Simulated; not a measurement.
# A hypothetical structure for AgS2, part 2 of 2

This structure for AgS2 is made up. Its elements were placed in a known structure type with a cell scaled to their sizes. What cell does the guess relax to, and how far off was it?

DFT, PBE, plane-wave PAW, files of the set soft_1, scalar-relativistic, no spin, cell and ions relaxed at zero pressure; PAW set soft_1 (the session's first sound run).

So far: Set-up; Relaxation of the guess.

### 3. Electronic structure of the relaxed cell

With the geometry fixed, one more self-consistent run, with a narrower smearing and the mesh shown in its input, gives the bands, and its pressure, and its forces where symmetry allows any, show how far the geometry depends on these settings.

This step: DFT, PBE, plane-wave PAW, files of the set soft_1, scalar-relativistic, no spin, bands and density of states at the relaxed cell; PAW set soft_1.

Input file input.yaml:

```yaml
crystal:
  lattice:
    - [1.9168165361, -3.3879966309, 0.3837144363]
    - [1.9168165361, 3.3879966309, 0.3837144363]
    - [-0.9687675786, 0.0, 4.8384368641]
  atoms:
    - { symbol: Ag, position: [0.3116118074, 0.6883881926, 0.5] }
    - { symbol: S, position: [0.9780269211, 1.0216387286, 0.7965853686] }
    - { symbol: S, position: [-0.0216387286, 0.0219730789, 0.2034146314] }
kpoints:
  mp_grid: { grid: [10, 10, 6] }
  band_path:
    path:
      - [[0.0, 0.0, 0.0], [0.0, -0.5, 0.0], [0.33333333, -0.66666667, 0.0], [0.0, 0.0, 0.0], [0.0, 0.0, 0.5], [0.0, -0.5, 0.5], [0.33333333, -0.66666667, 0.5], [0.0, 0.0, 0.5]]
      - [[0.0, -0.5, 0.5], [0.0, -0.5, 0.0]]
      - [[0.33333333, -0.66666667, 0.0], [0.33333333, -0.66666667, 0.5]]
    npoints: 8
scf:
  occupations: { method: fermi_dirac, width: 0.03 }
  n_extra_bands: 7
hamiltonian:
  xc: pbe
  pseudopotentials: { kind: paw, paw: { folder: soft_1 } }
output:
  forces: true
  stress: true
  write_bands: true
  dos: { projected: true }
  write_density: true
  write_potential: true
  elf: true
  volumetric_format: npy
```

On the command line:

```sh
$ dft run input.yaml --threads 4 --pin off --max-ram 10240MiB --backend cpu --events-out ev --progress --plain --runs-dir out
```

Numbers of over 12 decimals in the logs are rounded to 6 here.

Output:

```text
[...]
Crystal: 3 atoms, lattice volume = 65.362 Å³
Basis set: ecut = 420 eV, 1277 PW (Γ), exchange–correlation on 54×54×72 points (8 copies of the dense FFT grid, shifted against one another)
Bands: 23, of which v1, the nominal top of the filled ones, is band 16 counted from 1 (15 counted from 0)
Symmetry: 2 space group operations
[...]
k-points: 172 of 600 (time reversal used)
[...]
SCF iter   1: F=—  HF=-9394.650125 eV  |F-HF|=—  |Δ(HF+E_count)|=         —  Δρ=3.16e-2  dr2=7.36e-1  ethr=3.10e-3  ⟨swp⟩=7.0  Hψ=22850  notcnv=0
[...]
SCF iter   8: F=-9394.501753 eV  HF=-9394.501753 eV  |F-HF|=9.09e-11  |Δ(HF+E_count)|=   2.02e-8  Δρ=1.13e-6  dr2=8.29e-10  ethr=5.85e-11  ⟨swp⟩=7.0  Hψ=23167  notcnv=0
SCF 1 converged in 8 iterations: F = -9394.501753 eV  dr2 = 8.29e-10
[...]
NSCF: frozen V_eff on 75 k-points
SCF converged after 8 iterations
Free energy (F): -9394.501753 eV
[...]
Internal energy: -9394.498417 eV  (E = F + TS)
E sigma→0 (E₀):  -9394.500085 eV
Entropy (-TS):   -0.003337 eV (-1.112 meV/atom)
Fermi energy:    7.708214 eV
[...]
--- Forces (eV/Å), atoms counted from 1 ---
  atom   1  Ag    -0.00000000     0.00257305    -0.00000000
  atom   2  S     -0.00085797    -0.00128850     0.01274285
  atom   3  S      0.00085797    -0.00128850    -0.01274285
  max |Σ_I F_I| component: 3.94e-6 eV/Å
--- Stress (GPa, compression-positive) ---
        0.014139      -0.000000       0.009963
       -0.000000      -0.013781      -0.000000
        0.009963      -0.000000      -0.021598
  P = ⅓ Tr σ = -0.0071 GPa (-0.071 kbar)
--- Band table (eV; the first three rows and the last of 172) ---
  k-point 0: bands = [... 12 lower, 5.4727, 5.4732, 8.1760, 8.1798, 9.7910, 13.0726, 14.1019, 14.1095, ... 3 higher]
  k-point 1: bands = [... 12 lower, 5.4720, 5.4732, 8.0717, 8.0746, 9.8555, 11.6486, 13.4677, 14.3787, ... 3 higher]
  k-point 2: bands = [... 12 lower, 5.4634, 5.4664, 7.8860, 7.8870, 9.1509, 10.6433, 12.2790, 15.0694, ... 3 higher]
  k-point 171: bands = [... 12 lower, 4.3584, 5.6219, 5.7510, 6.3822, 8.7389, 12.5390, 12.7045, 14.7346, ... 3 higher]
```

It took 12 s on 4 threads of Arm Neoverse V1, shared host; peak memory 0.55 GiB.

In the SCF lines HF is the Harris–Foulkes energy and dr2 the Hartree energy of the density residual, in eV; the loop may stop once dr2 is under the threshold and the program's other checks hold. Hψ counts applications of the Hamiltonian.

This step gave:

* free energy: -9394.5018 eV
* energy at zero smearing: -9394.5001 eV
* smearing term TS: 0.003337 eV
* Fermi energy: 7.708 eV
* pressure: -0.007080 GPa

From bands.tsv, the bands that come nearest the Fermi level along the path, at its corners, in eV from the Fermi level:

```
point  band 12  band 13  band 14  band 15  band 16  band 17  band 18  band 19
    Γ    -3.77    -2.24    -2.24     0.47     0.47     2.08     5.36     6.39
    M    -3.84    -3.40    -3.22    -1.29     0.73     2.44     4.31     5.64
    K    -3.73    -3.36    -3.05    -1.48     0.40     3.04     3.89     5.69
    Γ    -3.77    -2.24    -2.24     0.47     0.47     2.08     5.36     6.39
    A    -4.19    -2.25    -2.25     0.10     0.10     0.49     3.44     3.67
    L    -3.91    -3.35    -2.08    -1.96    -1.33     1.03     4.83     4.99
    H    -3.62    -3.47    -2.82    -2.22    -2.12     1.29     6.07     6.90
    A    -4.19    -2.25    -2.25     0.10     0.10     0.49     3.44     3.67
    L    -3.91    -3.35    -2.08    -1.96    -1.33     1.03     4.83     4.99
    M    -3.84    -3.40    -3.22    -1.29     0.73     2.44     4.31     5.64
    K    -3.73    -3.36    -3.05    -1.48     0.40     3.04     3.89     5.69
    H    -3.62    -3.47    -2.82    -2.22    -2.12     1.29     6.07     6.90
```

Counts of states for the cell as run, both spins, by energy window (eV from the Fermi level):

| from | to | total |
| --- | --- | --- |
| -8 | -7 | 0.37 |
| -7 | -6 | 0.73 |
| -6 | -5 | 2.65 |
| -5 | -4 | 5.44 |
| -4 | -3 | 3.99 |
| -3 | -2 | 3.43 |
| -2 | -1 | 1.27 |
| -1 | 0 | 1.18 |
| 0 | 1 | 0.95 |
| 1 | 2 | 0.60 |
| 2 | 3 | 0.81 |
| 3 | 4 | 0.75 |
| 4 | 5 | 1.76 |
| 5 | 6 | 1.92 |

A further 12.0 states lie below the table's range.

Electrostatic potential energy in the ac plane of the cell as run, not the conventional one, at fractional y = 0.022, with atoms of S within 0.2 Å of it. With pseudopotentials it is smooth inside the atoms' cores, unlike the true potential.

Ten even steps from '_' (-35 eV) to '@' (12 eV), each cell a mean:
```
--++##@@@@@@@@@@@@@@@@##++--
__..++%%@@@@@@@@@@@@%%**..__
..__--##@@@@@@@@@@@@##--__..
..__--##@@@@@@@@@@@@##--__..
____++%%@@@@@@@@@@@@%%++..__
::==##%%@@@@@@@@@@@@@@##++::
##%%%%@@@@@@%%%%@@@@@@%%%%##
%%@@@@@@@@%%%%%%%%@@@@@@@@%%
@@@@@@@@@@%%%%%%%%@@@@@@@@@@
%%%%@@@@@@@@%%%%@@@@@@@@%%%%
==**%%@@@@@@@@@@@@@@@@%%**==
__..++%%@@@@@@@@@@@@%%**::__
..__--##@@@@@@@@@@@@%%==__..
..__--##@@@@@@@@@@@@##--__..
____==%%@@@@@@@@@@@@%%++____
::==##%%@@@@@@@@@@@@@@##==::
**##%%@@@@@@@@@@@@@@@@%%##**
```
Columns run along a (3.9 Å; values clipped at the 3rd and 97th percentile), rows up along c (4.9 Å). Atoms in or near the plane, at fractional coordinates: S at (0.98, 0.80), S at (0.98, 0.20).

ELF in the ac plane of the cell as run, not the conventional one, at fractional y = 0.022, with atoms of S within 0.2 Å of it. It is the smooth field of the valence electrons, not physical close to the nuclei.

Ten even steps from '0' (0.02) to '9' (0.88), each cell a mean:
```
88753000035788
46875100157874
04997300279950
05997310279950
47995211158984
78863111136897
66531111112566
21111122111112
11111122111111
44321111112344
78752111125787
58985111148985
16997210269961
04997300279950
25886200268862
88763100035788
88642000024688
```
Columns run along a (3.9 Å), rows up along c (4.9 Å). Atoms in or near the plane, at fractional coordinates: S at (0.98, 0.80), S at (0.98, 0.20).

Valence density in the ac plane of the cell as run, not the conventional one, at fractional y = 0.022, with atoms of S within 0.2 Å of it. It is the smooth field of the valence electrons, not physical close to the nuclei.

Ten even steps from '0' (0.0 e/Å³) to '9' (1.1 e/Å³), each cell a mean:
```
97420000002479
99631000012689
48841000014884
48942000014894
79741000013798
76421111112467
33211111111233
11111122111111
11111222211111
22111121111122
65321111112356
89631000013688
59842000014895
38841000014884
78731000013687
98520000002489
97410000001369
```
Columns run along a (3.9 Å), rows up along c (4.9 Å). Atoms in or near the plane, at fractional coordinates: S at (0.98, 0.80), S at (0.98, 0.20).

### 4. What came out

| Item | Value |
| --- | --- |
| space group, relaxed | P-6m2 |
| conventional cell | a = 3.912, b = 3.912, c = 4.934 Å; α = 90.0°, β = 90.0°, γ = 120.0° |
| volume per atom | 21.79 Å³ (guess 22.67) |

AgS2 relaxes to P-6m2 with a = 3.912, b = 3.912 and c = 4.934 Å. The guessed volume was 4 % too large. The symmetry rose from C2 to P-6m2, so the distortion of the structure type doesn't survive with these elements. Bands cross the Fermi level, so it is a metal or semimetal at this level. The electron count is odd, which forces that without spin polarisation or a larger cell. On the 10×10×6 mesh with the narrower smearing (relaxed on 8×8×6) the largest force component is 0.013 eV/Å and the largest stress component is 0.022 GPa, within the relaxation's thresholds of 0.015 eV/Å and 0.05 GPa. The cutoff wasn't tested. No dispersion term is used, so weakly bound directions may come out too long. The runs have no spin, and magnetism wasn't tested. Nothing here tests whether the compound is stable against decomposition.

[Logs are printed without paths, hosts, clocks, repeated set-up lines and the standing remarks that a program may print on its own settings, such as how far it seeks lower states.]

[Hosts, paths, dates, database ids (printed as entryN), source tags and the programs' standing remarks are cut or masked in the printed files.]
